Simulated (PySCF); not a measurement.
Gas-phase reaction: 5 SiHF → SiHF3 + 2 Si + 2 SiH2F

Energies from PySCF, thermal terms from the rigid-rotor harmonic-oscillator model, ideal gas at 1 bar. † marks an energy on the PBE0/def2-TZVP geometry and frequencies. MP2 and CCSD(T) freeze the core. Open shells (unrestricted): Si (multiplicity 3), SiH2F (multiplicity 2); the rest are closed-shell singlets. Spin-orbit splitting is ignored; it lowers the true energy and changes the entropy of Si. B3LYP is the form with VWN-RPA correlation. SiHF, SiH2F: computed as isolated molecules; such fragments, hydroxides, amides, oligomers or adducts are transient or little studied in the gas. MP2 isn't extrapolated to the basis-set limit. CCSD(T) isn't extrapolated to the basis-set limit.

| level | ΔH°(298 K), kJ |
|---|---|
| B3LYP/def2-TZVP† | 128 |
| BLYP/def2-TZVP† | 170 |
| CCSD(T)/def2-TZVPP† | ___ |
| MP2/def2-SVP† | 26 |
| PBE0/def2-QZVP† | ___ |
| PBE0/def2-SVP† | 70 |
| r2SCAN/def2-TZVP† | ___ |
| LDA/def2-TZVP† | ___ |

### Question
Fill in the missing entries.

### Answer

- CCSD(T)/def2-TZVPP†, ΔH°(298 K), kJ: 94
- PBE0/def2-QZVP†, ΔH°(298 K), kJ: 65
- r2SCAN/def2-TZVP†, ΔH°(298 K), kJ: 17
- LDA/def2-TZVP†, ΔH°(298 K), kJ: 156
